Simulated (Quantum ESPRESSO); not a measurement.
# Worked example: self-consistent single point of InSb (F-43m, 2 atoms in the cell) in Quantum ESPRESSO

Method: LDA (PZ), GBRV 1.5 ultrasoft (LDA) pseudopotentials (plane waves; Quantum ESPRESSO).

Input as run:

```fortran
&control
   calculation = 'scf',
   prefix = 'run',
   outdir = './work',
   pseudo_dir = './',
   tprnfor = .true.,
   tstress = .true.,
/
&system
   ibrav = 0,
   nat = 2,
   ntyp = 2,
   ecutwfc = 40,
   ecutrho = 200,
   occupations = 'smearing',
   smearing = 'fd',
   degauss = 0.000734986,
/
&electrons
   conv_thr = 1.0e-11,
   mixing_beta = 0.4,
/
ATOMIC_SPECIES
In   114.8180  in_lda_v1.4.uspp.F.UPF
Sb   121.7600  sb_lda_v1.4.uspp.F.UPF
ATOMIC_POSITIONS crystal
In    0.0000000000    0.0000000000    0.0000000000
Sb    0.2500000000    0.2500000000    0.2500000000
K_POINTS automatic
7 7 7  0 0 0
CELL_PARAMETERS angstrom
   0.0000000000     3.2302800000     3.2302800000
   3.2302800000     0.0000000000     3.2302800000
   3.2302800000     3.2302800000     0.0000000000
```

Log, with long lists cut:

```
     Message from routine setup:
     using ibrav=0 with symmetry is DISCOURAGED, use correct ibrav instead
     G-vector sticks info
     --------------------
     sticks:   dense  smooth     PW     G-vecs:    dense   smooth      PW
     Sum        1039     823    253                21883    15593    2637

     bravais-lattice index     =            0
     lattice parameter (alat)  =       8.6328  a.u.
     unit-cell volume          =     454.9326 (a.u.)^3
     number of atoms/cell      =            2
     number of atomic types    =            2
     number of electrons       =        28.00
     number of Kohn-Sham states=           18
     kinetic-energy cutoff     =      40.0000  Ry
     charge density cutoff     =     200.0000  Ry
     scf convergence threshold =      1.0E-11
     mixing beta               =       0.4000
     number of iterations used =            8  plain     mixing
     Exchange-correlation=  SLA  PZ   NOGX NOGC
                           (   1   1   0   0   0   0   0)

     crystal axes: (cart. coord. in units of alat)
               a(1) = (   0.000000   0.707107   0.707107 )
               a(2) = (   0.707107   0.000000   0.707107 )
               a(3) = (   0.707107   0.707107   0.000000 )

     reciprocal axes: (cart. coord. in units 2 pi/alat)
               b(1) = ( -0.707107  0.707107  0.707107 )
               b(2) = (  0.707107 -0.707107  0.707107 )
               b(3) = (  0.707107  0.707107 -0.707107 )

     ./in_lda_v1.4.uspp.F.UPF
     Pseudo is Ultrasoft + core correction, Zval = 13.0
     Using radial grid of  889 points,  6 beta functions with:
     Q(r) pseudized with  6 coefficients,  rinner =    1.400   1.400   1.400
                                                       1.400   1.400

     ./sb_lda_v1.4.uspp.F.UPF
     Pseudo is Ultrasoft + core correction, Zval = 15.0
     Using radial grid of  891 points,  6 beta functions with:
     Q(r) pseudized with  8 coefficients,  rinner =    1.350   1.350   1.350
                                                       1.350   1.350

     atomic species   valence    mass     pseudopotential
     In               13.00   114.81800     In( 1.00)
     Sb               15.00   121.76000     Sb( 1.00)

     24 Sym. Ops. (no inversion) found

   Cartesian axes

     site n.     atom                  positions (alat units)
         1        In     tau(   1) = (   0.0000000   0.0000000   0.0000000  )
         2        Sb     tau(   2) = (   0.3535534   0.3535534   0.3535534  )

     number of k points=    20  Fermi-Dirac smearing, width (Ry)=  0.0007
                       cart. coord. in units 2pi/alat
        k(    1) = (   0.0000000   0.0000000   0.0000000), wk =   0.0058309
        k(    2) = (   0.1010153   0.1010153  -0.1010153), wk =   0.0466472
        k(    3) = (   0.2020305   0.2020305  -0.2020305), wk =   0.0466472
   [... 17 lines left out ...]

     Dense  grid:    21883 G-vectors     FFT dimensions: (  40,  40,  40)

     Smooth grid:    15593 G-vectors     FFT dimensions: (  36,  36,  36)

     Initial potential from superposition of free atoms

     starting charge      25.5000, renormalised to      28.0000

     Self-consistent Calculation

     iteration #  1     ecut=    40.00 Ry     beta= 0.40
     Davidson diagonalization with overlap
     ethr =  1.00E-02,  avg # of iterations =  4.3

     total energy              =    -316.86080814 Ry
     estimated scf accuracy    <       4.53803660 Ry

     iteration #  2     ecut=    40.00 Ry     beta= 0.40
     Davidson diagonalization with overlap
     ethr =  1.00E-02,  avg # of iterations =  2.0

     total energy              =    -317.67579659 Ry
     estimated scf accuracy    <       0.10757002 Ry

     iteration #  3     ecut=    40.00 Ry     beta= 0.40
     Davidson diagonalization with overlap
     ethr =  3.84E-04,  avg # of iterations =  2.5

     total energy              =    -317.69256253 Ry
     estimated scf accuracy    <       0.01037246 Ry

   [... 6 blocks of this kind left out ...]

     iteration # 10     ecut=    40.00 Ry     beta= 0.40
     Davidson diagonalization with overlap
     ethr =  8.72E-12,  avg # of iterations =  2.0

     total energy              =    -317.69196005 Ry
     estimated scf accuracy    <          6.7E-11 Ry

     iteration # 11     ecut=    40.00 Ry     beta= 0.40
     Davidson diagonalization with overlap
     ethr =  2.40E-13,  avg # of iterations =  3.1

     End of self-consistent calculation

          k = 0.0000 0.0000 0.0000 (  1917 PWs)   bands (ev):

   -21.2641 -21.2641 -21.2641 -21.2462 -21.2462  -7.2856  -7.2856  -7.2856
    -7.1968  -7.1968  -3.6174   6.8590   7.2464   7.2464   7.2464  10.1730
    10.1730  10.1730

          k = 0.1010 0.1010-0.1010 (  1940 PWs)   bands (ev):

   -21.2641 -21.2639 -21.2639 -21.2461 -21.2461  -7.2964  -7.2813  -7.2813
    -7.1973  -7.1973  -3.4304   5.0351   6.9783   6.9783   8.1026  10.5374
    10.5374  10.6666

   [... 18 blocks of this kind left out ...]

     the Fermi energy is     7.2534 ev

!    total energy              =    -317.69196005 Ry
     estimated scf accuracy    <          4.1E-12 Ry
     smearing contrib. (-TS)   =      -0.00000818 Ry
     internal energy E=F+TS    =    -317.69195187 Ry

     The total energy is F=E-TS. E is the sum of the following terms:
     one-electron contribution =    -160.28357115 Ry
     hartree contribution      =      96.78515535 Ry
     xc contribution           =     -80.61300799 Ry
     ewald contribution        =    -173.58052808 Ry

     convergence has been achieved in  11 iterations

     Forces acting on atoms (cartesian axes, Ry/au):

     atom    1 type  1   force =     0.00000000   -0.00000000    0.00000000
     atom    2 type  2   force =    -0.00000000    0.00000000   -0.00000000

     Total force =     0.000000     Total SCF correction =     0.000000

          total   stress  (Ry/bohr**3)                   (kbar)     P=       -6.64
  -0.00004516  -0.00000000   0.00000000           -6.64       -0.00        0.00
   0.00000000  -0.00004516  -0.00000000            0.00       -6.64       -0.00
   0.00000000   0.00000000  -0.00004516            0.00        0.00       -6.64

   JOB DONE.
```

The run converged in 11 iterations.

The starting cell has typed, rounded lattice constants, without a prior relaxation at this level. Its lattice was rescaled by up to half a per cent. The run gives no clean gap (levels at the Fermi energy touch, overlap or are partly filled at this smearing), which alone does not show that the compound is a metal.
